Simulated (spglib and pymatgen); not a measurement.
Space group Pnnm (No. 58); a = 10.233 Å, b = 15.634 Å, c = 4.025 Å, α = β = γ = 90.00°

| atom | site | symmetry | x | y | z |
|---|---|---|---|---|---|
| Hf | 4g | ..m | 0.6611 | 0.0052 | 0.0000 |
| Hf | 4g | ..m | 0.4777 | 0.2539 | 0.0000 |
| Bi | 4g | ..m | 0.3750 | 0.4435 | 0.0000 |
| Bi | 4g | ..m | 0.1540 | 0.1503 | 0.0000 |
| Bi | 4g | ..m | 0.7648 | 0.1997 | 0.0000 |
| Bi | 4g | ..m | 0.0141 | 0.6072 | 0.0000 |

Q: How many optical modes are there at Γ, of which symmetry, and which show in IR and Raman spectra?

A: Point group mmm, 24 atoms in the primitive cell, 72 modes. Γ = 12Ag + 12B1g + 6B2g + 6B3g + 6Au + 6B1u + 12B2u + 12B3u. Acoustic: B1u + B2u + B3u. IR active: 5B1u + 11B2u + 11B3u. Raman active: 12Ag + 12B1g + 6B2g + 6B3g. Silent: 6Au. (Labels as in phonopy's character tables, standard setting.)

Structure: Materials Project mp-1192314, relaxed with DFT. Analysis: spglib and pymatgen, 0.01 Å.
